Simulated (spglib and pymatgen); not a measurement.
**NdZnAsO in P4/nmm**

Space group P4/nmm, origin choice 1 (No. 129); a = b = 4.0363 Å, c = 9.0328 Å, α = β = γ = 90.00°

| atom | site | symmetry | x | y | z |
|---|---|---|---|---|---|
| Nd | 2c | 4mm | 0.5000 | 0.0000 | 0.1307 |
| Zn | 2b | -4m2 | 0.5000 | 0.5000 | 0.5000 |
| As | 2c | 4mm | 0.0000 | 0.5000 | 0.3269 |
| O | 2a | -4m2 | 0.0000 | 0.0000 | 0.0000 |

The cell is strained by +2 % along [110]; perpendicular directions and fractional coordinates are kept.

Question: Which space group has the crystal after this change?

Answer: Orthorhombic, point group mmm (order 8, from 16), Pearson symbol oS16. (No energy is implied.) Sites in one of the equivalent settings:

Space group Cmme (No. 67); a = 5.708 Å, b = 5.822 Å, c = 9.033 Å, α = β = γ = 90.00°

| atom | site | symmetry | x | y | z |
|---|---|---|---|---|---|
| Nd | 4g | mm2 | 0.0000 | 0.2500 | 0.1307 |
| Zn | 4b | 222 | 0.2500 | 0.5000 | 0.5000 |
| As | 4g | mm2 | 0.0000 | 0.2500 | 0.6731 |
| O | 4a | 222 | 0.2500 | 0.0000 | 0.0000 |

Coordinates from mp-7061 of the Materials Project (computed, not measured). Analysis: spglib and pymatgen, 0.01 Å.
